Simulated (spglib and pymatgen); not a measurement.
Space group P6₃/mmc (No. 194); a = 3.637 Å, b = 3.637 Å, c = 16.368 Å, α = 90.00°, β = 90.00°, γ = 120.00°

| atom | site | symmetry | x | y | z |
|---|---|---|---|---|---|
| K | 2a | -3m. | 0.0000 | 0.0000 | 0.0000 |
| Nb | 2b | -6m2 | 0.0000 | 0.0000 | 0.2500 |
| Se | 4f | 3m. | 0.3333 | 0.6667 | 0.1504 |

Q: Which reflections appear in the electron diffraction pattern down [011]?

A: one of each Friedel pair, out to 0.95 1/Å (kinematic intensities, thin crystal, no double diffraction; above 0.5 % of the strongest):

```csv
hkl,g (1/Å),d (Å),I (%)
100,0.317,3.150,54
1 -1 1,0.323,3.093,100
0 1 -1,0.323,3.093,100
1 -2 2,0.563,1.775,24
200,0.635,1.575,15
3 -1 1,0.842,1.187,15
2 1 -1,0.842,1.187,15
2 -3 3,0.860,1.163,2.0
1 -3 3,0.860,1.163,2.0
300,0.952,1.050,88
```

Coordinates from mp-7940 of the Materials Project (computed, not measured). Analysis: spglib and pymatgen, 0.01 Å.
